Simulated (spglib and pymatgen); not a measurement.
## YbFe₂: a form to analyse

Space group Fd-3m, origin choice 1 (No. 227); a = 7.1296 Å, b = 7.1296 Å, c = 7.1296 Å, α = 90.00°, β = 90.00°, γ = 90.00°

| atom | site | symmetry | x | y | z |
|---|---|---|---|---|---|
| Yb | 8b | -43m | 0.5000 | 0.5000 | 0.5000 |
| Fe | 16c | .-3m | 0.1250 | 0.1250 | 0.1250 |

### Question
List the spots of the zero-order Laue zone for the beam along [1 -1 0].

### Answer
one of each Friedel pair, out to 0.79 1/Å (kinematic intensities, thin crystal, no double diffraction; above 0.5 % of the strongest):

```json
[
 {"hkl": "111", "g (1/Å)": "0.243", "d (Å)": "4.116", "I (%)": "2.7"},
 {"hkl": "1 1 -1", "g (1/Å)": "0.243", "d (Å)": "4.116", "I (%)": "2.7"},
 {"hkl": "220", "g (1/Å)": "0.397", "d (Å)": "2.521", "I (%)": "77"},
 {"hkl": "113", "g (1/Å)": "0.465", "d (Å)": "2.150", "I (%)": "96"},
 {"hkl": "1 1 -3", "g (1/Å)": "0.465", "d (Å)": "2.150", "I (%)": "96"},
 {"hkl": "222", "g (1/Å)": "0.486", "d (Å)": "2.058", "I (%)": "68"},
 {"hkl": "2 2 -2", "g (1/Å)": "0.486", "d (Å)": "2.058", "I (%)": "68"},
 {"hkl": "331", "g (1/Å)": "0.611", "d (Å)": "1.636", "I (%)": "1.3"},
 {"hkl": "3 3 -1", "g (1/Å)": "0.611", "d (Å)": "1.636", "I (%)": "1.3"},
 {"hkl": "224", "g (1/Å)": "0.687", "d (Å)": "1.455", "I (%)": "32"},
 {"hkl": "2 2 -4", "g (1/Å)": "0.687", "d (Å)": "1.455", "I (%)": "32"},
 {"hkl": "333", "g (1/Å)": "0.729", "d (Å)": "1.372", "I (%)": "43"},
 {"hkl": "3 3 -3", "g (1/Å)": "0.729", "d (Å)": "1.372", "I (%)": "43"},
 {"hkl": "115", "g (1/Å)": "0.729", "d (Å)": "1.372", "I (%)": "43"},
 {"hkl": "1 1 -5", "g (1/Å)": "0.729", "d (Å)": "1.372", "I (%)": "43"},
 {"hkl": "440", "g (1/Å)": "0.793", "d (Å)": "1.260", "I (%)": "100"}
]
```

Structure: Materials Project mp-1665, relaxed with DFT. Analysis: spglib and pymatgen, 0.01 Å.
